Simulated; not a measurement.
# BaSe4S (built on the sites of a database entry of BaSO4): phonons and vibrational spectra, part 2 of 2

How does BaSe4S (built on the sites of a database entry of BaSO4) vibrate, and is this structure a minimum?

DFT PBEsol, scalar-relativistic, plane waves, norm-conserving pseudopotentials.

So far. Step 4 (Relaxing to small forces for the phonons): The largest force component left is 0.030 meV/Å and the pressure is -0.001 GPa, within the tolerances set. The cell now holds 34.63 Å³/atom. The relaxed cell has a = 9.402 Å (conventional setting).

The structure was built from a prototype and need not be the compound's stable phase.

## (5) Linear response at the zone centre

The zone centre is the only wavevector solved here; it holds the modes that light can see, as far as symmetry allows. No field response is asked, since the mesh shows no gap.

Contents of input.yaml:

```yaml
crystal:
  lattice:
    - [0.0, 4.7011456415, 4.7011456415]
    - [4.7011456415, 0.0, 4.7011456415]
    - [4.7011456415, 4.7011456415, 0.0]
  atoms:
    - { symbol: Ba, position: [0.5, 0.5, 0.5] }
    - { symbol: S, position: [0.0, 0.0, 0.0] }
    - { symbol: Se, position: [0.1377626498, 0.1377626498, 0.1377626498] }
    - { symbol: Se, position: [0.5867120506, 0.1377626498, 0.1377626498] }
    - { symbol: Se, position: [0.1377626498, 0.5867120506, 0.1377626498] }
    - { symbol: Se, position: [0.1377626498, 0.1377626498, 0.5867120506] }
kpoints:
  mp_grid: { grid: [8, 8, 8] }
hamiltonian:
  xc: pbesol
  pseudopotentials: { kind: nc }
scf:
  occupations: { method: methfessel_paxton, width: 0.2 }
output:
  eigenvalues: true
phonons:
  method: dfpt
```

The run is started by

```
$ dft run input.yaml --threads 8 --pin off --max-ram 14336MiB --backend cpu --events-out ev --progress --plain --runs-dir out
```

Numbers of over 12 decimals in the logs are rounded to 6 here.

The program printed:

```text
[...]
Crystal: 6 atoms, lattice volume = 207.798 Å³
Basis set: ecut = 1170.089609 eV, 18883 PW (Γ), exchange–correlation on 150×150×150 points (8 copies of the dense FFT grid, shifted against one another)
Bands: 48, of which v1, the nominal top of the filled ones, is band 40 counted from 1 (39 counted from 0)
Symmetry: 24 space group operations
k-points: 150 of 512 (irreducible under 2 space group operations, time reversal used)
[...]
SCF iter   1: F=—  HF=-14248.561557 eV  |F-HF|=—  |Δ(HF+E_count)|=         —  Δρ=4.07e-2  dr2=1.17e1  ethr=3.10e-3  ⟨swp⟩=20.2  Hψ=46330  notcnv=0  defer=12
[...]
SCF iter  10: F=-14245.524874 eV  HF=-14245.524874 eV  |F-HF|=1.82e-12  |Δ(HF+E_count)|=  2.36e-11  S|Δr|=    0.00e0  Δρ=1.64e-8  dr2=4.20e-13  ethr=1.00e-12  ⟨swp⟩=29.0  Hψ=66263  notcnv=0
SCF 1 converged in 10 iterations: F = -14245.524874 eV  dr2 = 4.20e-13
DFPT response loops at Γ: preconditioner auto → none (partly filled bands, converged f_vac=0.202); β = 0.50; Broyden in place of MSR1
the run's response loops start from zero, take more passes and end by a threshold: the memory limit or budget leaves too little room for the subspace of the ground state's own states beside the solves, or none could be made (phonons.method)
SCF converged after 10 iterations
[...]
Free energy (F): -14245.524874 eV
[...]
Internal energy: -14245.519714 eV  (E = F + TS)
E sigma→0 (E₀):  -14245.523584 eV
Entropy (-TS):   -0.005160 eV (-0.860 meV/atom)
Fermi energy:    5.822802 eV
Step filling:    the computed levels leave a gap of 0.0000 eV = 0.0 smearing widths at the electron count; against every level under it full and every level over it empty, smearing changes F+E_penalty+E_count by -5.273 meV and its σ→0 estimate by -3.983 meV
[...]
--- Band table (eV; the first three rows and the last of 150) ---
  k-point 0: bands = [... 36 lower, 4.3723, 4.3723, 6.0426, 6.0426, 6.0426, 7.6671, 7.6671, 7.6671, ... 4 higher]
  k-point 1: bands = [... 36 lower, 4.2942, 4.5435, 5.8106, 5.8106, 6.0460, 7.6483, 7.8793, 7.8793, ... 4 higher]
  k-point 2: bands = [... 36 lower, 4.0549, 4.8747, 5.4345, 5.4345, 6.0544, 7.7211, 8.2043, 8.2043, ... 4 higher]
  k-point 149: bands = [... 36 lower, 3.3920, 5.1138, 5.1138, 5.3166, 6.0664, 8.0291, 8.2354, 8.4397, ... 4 higher]
--- Phonons (Γ-DFPT): 3 representative perturbations + reference, on 150 of 512 k-points (Σ response iterations 26) ---
  k mesh reduced under 2 symmetry operations, with k and −k counted as one. Each operation leaves every solved perturbation unchanged. A smaller set is not used because it would not reduce the number of displacements times k-points to solve
  ASR residual: 4.128e-5 → 0.000e0 eV/Å²; symmetrization residual: 1.084e-5 eV/Å²
  ASR residual per site (eV/Å²): 1.59e-5 6.90e-6 4.13e-5 4.13e-5 4.13e-5 4.13e-5
  Γ frequencies (cm⁻¹): -120.15 -120.15 -120.15 -53.22 -53.22 -53.22 0.00 0.00 0.00 46.23 46.23 46.23 55.88 55.88 187.48 318.16 318.16 318.16
  non-analytic LO–TO correction: not included (Born effective charges unavailable; polar crystals: no LO–TO splitting at Γ)
```

It took 14 min on 8 threads of Arm Neoverse V2, shared host; peak memory 13 GiB.

Reading the cycles: dr2 is the Hartree energy of the density residual (eV), the measure of convergence; HF is the Harris–Foulkes estimate of the energy, which meets the free energy F at convergence.

Numbers from this step:

* sum-rule residual before enforcement: 4.13e-5 eV/Å²
* point group: -43m
* highest optical mode at the zone centre (no LO-TO term): 318.2 cm⁻¹
* lowest optical zone-centre mode: -120.2 cm⁻¹

Patterns of degenerate modes are one choice out of their space. Modes at Γ, with each element's share of the kinetic energy (negative means imaginary):

```
mode  frequency (cm⁻¹)  symmetry  Ba %  S %  Se %
   1            -120.2        T1     0    0   100
   2            -120.2        T1     0    0   100
   3            -120.2        T1     0    0   100
   4             -53.2        T2    53    0    47
   5             -53.2        T2    53    0    47
   6             -53.2        T2    53    0    47
   7               0.0  acoustic    28    7    65
   8               0.0  acoustic    28    7    65
   9               0.0  acoustic    28    7    65
  10              46.2        T2    19    6    75
  11              46.2        T2    19    6    75
  12              46.2        T2    19    6    75
  13              55.9         E     0    0   100
  14              55.9         E     0    0   100
  15             187.5        A1     0    0   100
  16             318.2        T2     0   87    13
  17             318.2        T2     0   87    13
  18             318.2        T2     0   87    13
```

Displacements in mode 3 (-120.2 cm⁻¹), the largest set to 1:
```
Ba1  0.00  0.00  0.00
S2   0.00  0.00  0.00
Se3 -0.53  1.00 -0.47
Se4  0.53 -0.41  0.94
Se5 -0.06 -1.00 -0.94
Se6  0.06  0.41  0.47
```

Displacements in mode 17 (318.2 cm⁻¹), the largest set to 1:
```
Ba1  0.00  0.00  0.00
S2   0.00 -0.16  1.00
Se3 -0.04 -0.03 -0.09
Se4  0.04 -0.03 -0.09
Se5 -0.06  0.06 -0.11
Se6  0.06  0.06 -0.11
```

Before it was imposed, the acoustic sum rule was missed by 4.1e-5 eV/Å². Small misses are needed for a sound result but don't prove that mesh and cutoff are converged. The lowest optical mode is imaginary, 120.2i cm⁻¹, so the energy falls along it.

## (6) Isotope substitution, element Ba, natural mass 137.327 amu

An isotope changes the mass and not the force constants, so no new electronic calculation is needed; the shifts show which modes move this element.

The same force constants with the mass of Ba changed from 137.327 to 133.905 u (phonopy, no LO-TO term). Both lists are sorted by frequency; levels can cross, so a row need not hold one and the same mode. Modes under 3 cm⁻¹ are left out. Isotope shifts, by row:

```
    q  rank  natural mass (cm⁻¹)  changed mass (cm⁻¹)
0 0 0     1               -120.2               -120.2
0 0 0     2               -120.2               -120.2
0 0 0     3               -120.2               -120.2
0 0 0     4               -53.22               -53.58
0 0 0     5               -53.22               -53.58
0 0 0     6               -53.22               -53.58
0 0 0    10                46.23                46.34
0 0 0    11                46.23                46.34
0 0 0    12                46.23                46.34
0 0 0    13                55.88                55.88
0 0 0    14                55.88                55.88
0 0 0    15                187.5                187.5
0 0 0    16                318.2                318.2
0 0 0    17                318.2                318.2
0 0 0    18                318.2                318.2
```

A mode of this element alone would shift by +1.27 %. The highest zone-centre frequency without the field goes from 318.2 to 318.2 cm⁻¹ (+0.0 %).

## (7) Another isotope, element S, natural mass 32.06 amu

The same for S, from 32.06 to 33.97 u.

The same force constants with the mass of S changed from 32.060 to 33.968 u (phonopy, no LO-TO term). Both lists are sorted by frequency; levels can cross, so a row need not hold one and the same mode. Modes under 3 cm⁻¹ are left out. Isotope shifts, by row:

```
    q  rank  natural mass (cm⁻¹)  changed mass (cm⁻¹)
0 0 0     1               -120.2               -120.2
0 0 0     2               -120.2               -120.2
0 0 0     3               -120.2               -120.2
0 0 0     4               -53.22               -53.22
0 0 0     5               -53.22               -53.22
0 0 0     6               -53.22               -53.22
0 0 0    10                46.23                46.15
0 0 0    11                46.23                46.15
0 0 0    12                46.23                46.15
0 0 0    13                55.88                55.88
0 0 0    14                55.88                55.88
0 0 0    15                187.5                187.5
0 0 0    16                318.2                310.3
0 0 0    17                318.2                310.3
0 0 0    18                318.2                310.3
```

A mode of this element alone would shift by -2.85 %. The highest zone-centre frequency without the field goes from 318.2 to 310.3 cm⁻¹ (-2.5 %).

## (8) Another isotope, element Se, natural mass 78.971 amu

The same for Se, from 78.97 to 81.92 u.

The same force constants with the mass of Se changed from 78.971 to 81.917 u (phonopy, no LO-TO term). Both lists are sorted by frequency; levels can cross, so a row need not hold one and the same mode. Modes under 3 cm⁻¹ are left out. Isotope shifts, by row:

```
    q  rank  natural mass (cm⁻¹)  changed mass (cm⁻¹)
0 0 0     1               -120.2                 -118
0 0 0     2               -120.2                 -118
0 0 0     3               -120.2                 -118
0 0 0     4               -53.22               -52.77
0 0 0     5               -53.22               -52.77
0 0 0     6               -53.22               -52.77
0 0 0    10                46.23                 45.6
0 0 0    11                46.23                 45.6
0 0 0    12                46.23                 45.6
0 0 0    13                55.88                54.86
0 0 0    14                55.88                54.86
0 0 0    15                187.5                184.1
0 0 0    16                318.2                317.4
0 0 0    17                318.2                317.4
0 0 0    18                318.2                317.4
```

A mode of this element alone would shift by -1.81 %. The highest zone-centre frequency without the field goes from 318.2 to 317.4 cm⁻¹ (-0.2 %).

## (9) What came out

```yaml
space_group_after_relaxation_within_0p01_a: F-43m
volume_per_atom: 34.6 Å³
electronic_character: no gap on this mesh
highest_optical_mode_at_the_zone_centre_no_lo_to_term: 318 cm⁻¹
lowest_optical_zone_centre_mode: -120 cm⁻¹
imaginary_modes_at_gamma_the_only_wavevector_solved: yes
```

In words: A zone-centre mode is imaginary (120.2i cm⁻¹), so this structure is not a minimum of the energy. The optical modes at Γ span -120 to 318 cm⁻¹ (negative means imaginary). No dispersion was computed. The highest mode in this list at Γ, 318.2 cm⁻¹, is mostly motion of S (87 % of the kinetic energy). With no gap, or one that is small against the smearing, the frequencies hang on the k mesh and the smearing, most of all near Kohn anomalies. A semilocal functional can close a gap that the real compound would have, so the metallic treatment may be an artefact of the level. Spin-orbit coupling is left out, which can matter for the heavy elements here. The starting cell was built on a prototype and not taken from a measurement, so the phase need not exist. These are harmonic frequencies at zero temperature: anharmonic shifts, linewidths and thermal expansion are left out.

[Logs are printed without paths, hosts, clocks, repeated set-up lines and the standing remarks that a program may print on its own settings, such as how far it seeks lower states.]

[Hosts, paths, dates, database ids (printed as entryN), source tags and the programs' standing remarks are cut or masked in the printed files.]
